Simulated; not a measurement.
**Co(0001): modes of surface species**

Aim: bond lengths and vibrational modes of species bound on Co(0001).

Method: DFT PBE, scalar-relativistic, plane waves, PAW; PAW set soft_1.

### Step 1. The bulk crystal behind the slab

The structure is hexagonal, space group P6_3/mmc (No. 194). Conventional cell: a = 2.500 Å, b = 2.500 Å, c = 4.050 Å, α = 90.00°, β = 90.00°, γ = 120.00°. Co has 12 Co at 2.49 to 2.50 Å nearest.

Structure file:

```cif
data_structure
_symmetry_space_group_name_H-M 'P6_3/mmc'
_symmetry_Int_Tables_number 194
_cell_length_a 2.5000
_cell_length_b 2.5000
_cell_length_c 4.0500
_cell_angle_alpha 90.000
_cell_angle_beta 90.000
_cell_angle_gamma 120.000
_cell_volume 21.92
loop_
_atom_site_label
_atom_site_type_symbol
_atom_site_symmetry_multiplicity
_atom_site_Wyckoff_symbol
_atom_site_fract_x
_atom_site_fract_y
_atom_site_fract_z
_atom_site_occupancy
Co1 Co 2 c 0.33333 0.66667 0.25000 1
```

### Step 2. Relaxation of the host

The host crystal is relaxed at the same level, and its volume sets the scale of the cells that follow.

Input file input.yaml:

```yaml
crystal:
  lattice:
    - [2.5, 0.0, 0.0]
    - [-1.25, 2.1650635095, 0.0]
    - [0.0, 0.0, 4.05]
  atoms:
    - { symbol: Co, position: [0.3333333333, 0.6666666667, 0.25], spin: 1.6 }
    - { symbol: Co, position: [0.6666666667, 0.3333333333, 0.75], spin: 1.6 }
kpoints:
  mp_grid: { grid: [24, 24, 12] }
hamiltonian:
  xc: pbe
  pseudopotentials: { kind: paw, paw: { folder: soft_1 } }
scf:
  occupations: { method: gaussian, width: 0.1 }
output:
  forces: true
  stress: true
  eigenvalues: true
  populations: true
magnetization:
  spin_polarized: true
relax:
  adjacent_minimum: "off"
  f_tol: 0.002
  max_steps: 60
  cell: { stress_tol: 0.02 }
```

Started as:

```bash
> dft run input.yaml --threads 8 --pin off --max-ram 20480MiB --backend cpu --events-out ev --progress --plain --runs-dir out
```

Numbers of over 12 decimals in the logs are rounded to 6 here.

The log of the run:

```text
The last accepted step is kept in <dir> (removed where the run ends without a failure and the disk answers)
Engine: dft, aarch64-unknown-linux-gnu
Pseudopotentials: kind: paw
Pseudopotential: Co, paw, valence charge 17, recommended cutoff 420 eV (normal), soft_1/Co.paw
Functional definition: PBE
  parameter kappa = 0.804
  parameter beta = 0.066725
[...]
cell:  # Å, volume = 21.7252 Å³
    - [2.494378, 0, 0.0]
    - [-1.247189, 2.160195, 0.0]
    - [0.0, 0.0, 4.031888]
  atoms:
    - { symbol: Co, position: [0.333333, 0.666667, 0.25] }
    - { symbol: Co, position: [0.666667, 0.333333, 0.75] }
--- Löwdin populations: 2 sites ---
  site symbol       q [e]    m [muB]
     0     Co     16.7794     1.6837
     1     Co     16.7794     1.6837
  spilling = 0.012977 (of n_electrons = 34.000000)
[key lines of the parts left out:]
SCF converged after 8 iterations
Magnetization: 3.2348 μB (18.6174 up, 15.3826 down)
Free energy (F): -10252.320994 eV
Fermi energy:    18.667301 eV
P = ⅓ Tr σ = 0.0118 GPa (0.118 kbar)
```

It took 34 s on 8 threads of Arm Neoverse N1, shared host; peak memory 0.64 GiB.

Step by step:

```csv
step,energy less that of the first step (eV),largest force component (eV/Å),pressure (GPa),volume (Å³)
1,0.0000,0.0000,-1.88,21.92
2,-0.0011,0.0000,-0.87,21.82
3,-0.0015,0.0000,0.02,21.72
4,-0.0015,0.0000,0.00,21.73
5*,-0.0012,0.0000,0.01,21.73
```

Relaxation steps marked * repeat the geometry before them on a plane-wave basis chosen anew for their cell, so energy and pressure can jump there.

Forces are held to the 24 operations that the run works with; a distortion that breaks them can't arise in this run.

```csv
"conventional cell, symmetrised",before,after,change
a (Å),2.500,2.494,-0.2 %
b (Å),2.500,2.494,-0.2 %
c (Å),4.050,4.032,-0.4 %
volume (Å³/atom),10.96,10.86,-0.9 %
```

Final coordinates:

```xyz
2
Lattice="2.4944 0.0000 0.0000 -1.2472 2.1602 0.0000 0.0000 0.0000 4.0319" Properties=species:S:1:pos:R:3 pbc="T T T"
Co    0.0000    1.4401    1.0080
Co    1.2472    0.7201    3.0239
```

Numbers from this step:

```
magnetization     : 3.235 μB
site moments      : 1.693, 1.693 μB
pressure          : 0.01184 GPa
volume per atom   : 10.86 Å³
gap on the k-mesh : 0 eV
```

The forces vanish by symmetry.

### Step 3. Letting the atoms settle: F at the hcp hollow site, 1 monolayer

The slab carries F at the hcp hollow site, 1 monolayer. The typed slab is scaled evenly to the volume of the relaxed bulk, at the typed c/a. The lowest layers are held, and the other atoms relax. The program lengthens the typed cell of 22.2 Å along the normal to 38.2 Å, as its cut-off of the electrostatics needs, and moves no atom.

System of this step: F at the hcp hollow site, 1 monolayer on Co(0001). The cell holds 5 atoms: 4 Co and 1 F. Cell: a = 2.493 Å, b = 2.493 Å, c = 38.220 Å, α = 90.0°, β = 90.0°, γ = 60.0°. It derives from Co. Vacuum lies along c.

Input file input.yaml:

```yaml
crystal:
  lattice:
    - [2.4925239033, 0.0, 0.0]
    - [1.2462619517, 2.1585855208, 0.0]
    - [0.0, 0.0, 22.165277285]
  atoms:
    - { symbol: Co, position: [0.666667, 0.666667, 0.337355], spin: 1.6 }
    - { symbol: Co, position: [0.0, 0.0, 0.428441], spin: 1.6 }
    - { symbol: Co, position: [0.666667, 0.666667, 0.519527], spin: 1.6 }
    - { symbol: Co, position: [0.0, 0.0, 0.610613], spin: 1.6 }
    - { symbol: F, position: [0.666667, 0.666667, 0.662645] }
  periodic: [true, true, false]
kpoints:
  mp_grid: { grid: [12, 12, 1] }
hamiltonian:
  xc: pbe
  pseudopotentials: { kind: paw, paw: { folder: soft_1 } }
scf:
  occupations: { method: gaussian, width: 0.1 }
output:
  forces: true
  eigenvalues: true
  populations: true
magnetization:
  spin_polarized: true
relax:
  adjacent_minimum: "off"
  f_tol: 0.003
  max_steps: 120
  constraints: [{ sites: [0, 1] }]
```

The log of the run:

```text
Warning: crystal.periodic: the lattice vector that does not repeat stood 0.000° off the slab's normal, 22.165 Å along it as the deck builds it. The run solves the slab on a vector along the normal, 38.220 Å long, with every atom where it was (on the deck's vector they left 14.96 Å outside them, and the widest stretch free of ions among them is 2.02 Å). A fractional position that the run reports is one of the run's ce [...]
Warning: the atoms were moved onto the symmetric positions of the space group found under crystal.symmetry.tolerance 1.0e-5 (fractional; no operation is sought that the atoms, as they stand in a round, miss by more than twice it, and no atom is moved by as much as it), and the run uses the moved positions. Before a round's move an operation carried an atom to 1.50e-6 Å from where it should land, the largest such dist [...]
[...]
crystal.periodic: the lattice vector that does not repeat stood 0.000° off the slab's normal, 22.165 Å along it as the deck builds it. The run solves the slab on a vector along the normal, 38.220 Å long, with every atom where it was (on the deck's vector they left 14.96 Å outside them, and the widest stretch free of ions among them is 2.02 Å). A fractional position that the run reports is one of the run's cell, which [...]
[...]
Crystal: 5 atoms, lattice volume = 205.638 Å³
Basis set: ecut = 420 eV, 3901 PW (Γ), exchange–correlation on 36×36×512 points (8 copies of the dense FFT grid, shifted against one another)
Bands: 49, of which v1, the nominal top of the filled ones, is band 38 counted from 1 (37 counted from 0)
Symmetry: 6 space group operations
[...]
k-points: 19 of 144 (time reversal used)
[...]
Starting moments: Σ|m| = 6.4 μB on 4 of 5 sites
[...]
SCF iter   1: F=—  HF=-21308.738051 eV  |F-HF|=—  |Δ(HF+E_count)|=         —  Δρ=4.77e-2 (↑2.25e-2 ↓4.77e-2)  dr2=8.36e0  dr2_m=1.64e0  M=7.126 μB ∫|m|=7.299 μB  β_m=0.30  ethr=3.10e-3  ⟨swp⟩=19.0  Hψ=14636  notcnv=0  defer=37
[...]
spin=Collinear: LDOS preconditioning applied to the charge; magnetization (m = ρ↑ − ρ↓) channel mixes plain (no charge-response kernel on spin).
SCF iter   2: F=—  HF=-21307.880440 eV  |F-HF|=—  |Δ(HF+E_count)|=   8.58e-1  Δρ=3.24e-2 (↑3.24e-2 ↓2.58e-2)  dr2=1.70e0  dr2_m=1.27e0  M=7.305 μB ∫|m|=7.561 μB  β_m=0.40  ethr=3.10e-3  ⟨swp⟩=3.4  Hψ=4015  notcnv=0  defer=141
[...]
SCF iter  14: F=-21310.906418 eV  HF=-21310.906419 eV  |F-HF|=8.81e-8  |Δ(HF+E_count)|=   5.81e-8  Δρ=4.29e-6 (↑2.10e-6 ↓4.29e-6)  dr2=1.03e-7  dr2_m=4.63e-9  M=7.390 μB ∫|m|=8.001 μB  ethr=5.48e-11  ⟨swp⟩=17.8  Hψ=13125  notcnv=0
SCF 1 converged in 14 iterations: F = -21310.906418 eV  dr2 = 1.03e-7
[...]
relax step   1: F+E_penalty+E_count = -21310.90641842 eV  Δ(F+E_penalty+E_count) = +0.000e0 eV  max|allowed force component| = 4.285e0 eV/Å  Δτ_max = 0.0000 Å  (14 SCF iters, dr2 threshold 2.25e-7 eV, accepted)
[...]
SCF iter   8: F=-21311.183208 eV  HF=-21311.183223 eV  |F-HF|=1.44e-5  |Δ(HF+E_count)|=   6.83e-6  Δρ=7.20e-5 (↑3.94e-5 ↓7.20e-5)  dr2=1.66e-5  dr2_m=1.77e-6  M=7.394 μB ∫|m|=8.014 μB  ethr=1.68e-8  ⟨swp⟩=15.2  Hψ=11988  notcnv=0
SCF 2 converged in 8 iterations: F = -21311.183208 eV  dr2 = 1.66e-5
relax step   2: F+E_penalty+E_count = -21311.18320816 eV  Δ(F+E_penalty+E_count) = -2.768e-1 eV  max|allowed force component| = 2.477e0 eV/Å  Δτ_max = 0.1006 Å  (8 SCF iters, dr2 threshold 1.00e-4 eV, accepted)
[...]
SCF iter   8: F=-21311.344797 eV  HF=-21311.344801 eV  |F-HF|=3.64e-6  |Δ(HF+E_count)|=   1.58e-6  Δρ=4.84e-5 (↑2.41e-5 ↓4.84e-5)  dr2=7.30e-6  dr2_m=1.28e-6  M=7.398 μB ∫|m|=8.028 μB  ethr=3.49e-8  ⟨swp⟩=17.1  Hψ=12414  notcnv=0
SCF 3 converged in 8 iterations: F = -21311.344797 eV  dr2 = 7.30e-6
relax step   3: F+E_penalty+E_count = -21311.34479698 eV  Δ(F+E_penalty+E_count) = -1.616e-1 eV  max|allowed force component| = 3.185e-1 eV/Å  Δτ_max = 0.1354 Å  (8 SCF iters, dr2 threshold 1.00e-4 eV, accepted)
[...]
relax step   4: F+E_penalty+E_count = -21311.34646050 eV  Δ(F+E_penalty+E_count) = -1.664e-3 eV  max|allowed force component| = 1.327e-1 eV/Å  Δτ_max = 0.0254 Å  (9 SCF iters, dr2 threshold 6.34e-6 eV, accepted)
[...]
relax step   5: F+E_penalty+E_count = -21311.34737001 eV  Δ(F+E_penalty+E_count) = -9.095e-4 eV  max|allowed force component| = 2.337e-3 eV/Å  Δτ_max = 0.0163 Å  (10 SCF iters, dr2 threshold 1.10e-6 eV, accepted)
[...]
SCF iter   2: F=-21311.347370 eV  HF=-21311.347370 eV  |F-HF|=2.31e-9  |Δ(HF+E_count)|=   1.57e-8  Δρ=1.38e-6 (↑7.40e-7 ↓1.38e-6)  dr2=7.98e-9  dr2_m=1.00e-9  M=7.397 μB ∫|m|=8.027 μB  ethr=3.40e-12  ⟨swp⟩=6.7  Hψ=9282  notcnv=0
SCF 6 converged in 2 iterations: F = -21311.347370 eV  dr2 = 7.98e-9
relax step   6: F+E_penalty+E_count = -21311.34737002 eV  Δ(F+E_penalty+E_count) = -8.480e-9 eV  max|allowed force component| = 2.357e-3 eV/Å  Δτ_max = 0.0000 Å  (2 SCF iters, accepted)
solved again in the potential of the output density, not every published eigenvalue holds within its bar: in spin ↑, 11 eigenvalues moved, the lowest at band 46; the one that moved furthest (k=0, band 46), published at -0.346 eV, moved by -0.0047 eV, against a bar of 0.0030 eV; in spin ↓, 5 eigenvalues moved, the lowest at band 46; the one that moved furthest (k=4, band 46), published at 3.312 eV, moved by -0.0037 eV [...]
SCF converged after 2 iterations
Magnetization: 7.3971 μB (41.1985 up, 33.8015 down)
Absolute magnetization: 8.0336 μB (∫|ρ↑−ρ↓|, with the PAW one-centre terms)
[...]
Per-site moments (μB) at R_I (Å): [(1.792911, 1.022720), (1.768539, 1.022720), (1.730811, 1.018438), (2.099524, 0.820999), (0.200565, 0.820999)]
Free energy (F): -21311.347370 eV
[...]
Internal energy: -21311.331975 eV  (E = F + TS)
E sigma→0 (E₀):  -21311.339672 eV
Entropy (-TS):   -0.015395 eV (-3.079 meV/atom)
Fermi energy:    -6.081914 eV
[...]
--- Forces (eV/Å), atoms counted from 1 ---
  atom   1  Co     0.00000000     0.00000000     0.44244963
  atom   2  Co     0.00000000     0.00000000    -0.44473195
  atom   3  Co    -0.00000000    -0.00000000    -0.00077522
  atom   4  Co     0.00000000     0.00000000     0.00235653
  atom   5  F     -0.00000000    -0.00000000     0.00071786
  max |Σ_I F_I| component: 1.68e-5 eV/Å
--- Band table (eV; the first three rows and the last of 38) ---
  k-point 0 ↑: bands = [... 34 lower, -8.4902, -7.9190, -7.9190, -7.7083, -7.7083, -7.3664, -7.3664, -7.1151, ... 7 higher]
  k-point 1 ↑: bands = [... 34 lower, -8.3916, -7.9866, -7.9388, -7.7864, -7.6913, -7.5292, -7.3673, -7.1028, ... 7 higher]
  k-point 2 ↑: bands = [... 34 lower, -8.1982, -8.1459, -7.9413, -7.9075, -7.6414, -7.4971, -7.3546, -7.0756, ... 7 higher]
  k-point 18 ↓: bands = [... 34 lower, -5.5847, -5.3738, -5.2603, -5.2397, -5.1764, -4.9562, -0.3489, -0.1606, ... 7 higher]
  ° read free of the cell's end (the report's vacuum.weakly_bound_levels)
--- Relaxed structure (6 steps of the walk, 6 accepted, 0 SCFs on fresh bases) ---
  F+E_penalty+E_count = -21311.34737002 eV   max|allowed force component| = 2.357e-3 eV/Å
  cell:  # Å, volume = 205.6376 Å³
    - [2.492522, -2.886748845753141e-11, 0.0]
    - [1.246261, 2.158587, 0.0]
    - [0.0, 0.0, 38.220286]
  atoms:
    - { symbol: Co, position: [0.666667, 0.666667, 0.195644] }
    - { symbol: Co, position: [1.0362045211337475e-17, -5.1810411345144585e-17, 0.248468] }
    - { symbol: Co, position: [0.666667, 0.666667, 0.302218] }
[...]
- { symbol: F, position: [0.666667, 0.666667, 0.390682] }
--- Löwdin populations: 5 sites ---
  site symbol       q [e]    m [muB]
     0     Co     16.7855     1.7900
     1     Co     16.7710     1.7709
     2     Co     16.7785     1.7358
     3     Co     16.2823     2.1230
     4      F      7.5053     0.2256
  spilling = 0.011699 (of n_electrons = 75.000000)
```

Elapsed: 71 s, on 8 threads; peak memory 0.9 GiB.

Step by step:

```csv
step,energy less that of the first step (eV),largest force component (eV/Å)
1,0.0000,4.2855
2,-0.2768,2.4771
3,-0.4384,0.3185
4,-0.4400,0.1327
5,-0.4410,0.0023
6,-0.4410,0.0024
```

Forces are held to the 6 operations that the run works with; a distortion that breaks them can't arise in this run.

The atoms that moved most (Å):

```csv
atom,dx,dy,dz,length
F5,0.000,0.000,0.244,0.244
Co3,0.000,0.000,0.035,0.035
Co4,0.000,0.000,0.023,0.023
```

The relaxed structure:

```xyz
5
Lattice="2.4925 0.0000 0.0000 1.2463 2.1586 0.0000 0.0000 0.0000 38.2203" Properties=species:S:1:pos:R:3
Co    2.4925    1.4391    7.4776
Co    0.0000    0.0000    9.4965
Co    2.4925    1.4391   11.5509
Co    0.0000    0.0000   13.5571
F     2.4925    1.4391   14.9320
```

The largest force component left on a free atom is 2.4 meV/Å.

(Part 1 of 3 ends here.)

[Logs are printed without paths, hosts, clocks, repeated set-up lines and the standing remarks that a program may print on its own settings, such as how far it seeks lower states.]

[Hosts, paths, dates, database ids (printed as entryN), source tags and the programs' standing remarks are cut or masked in the printed files.]
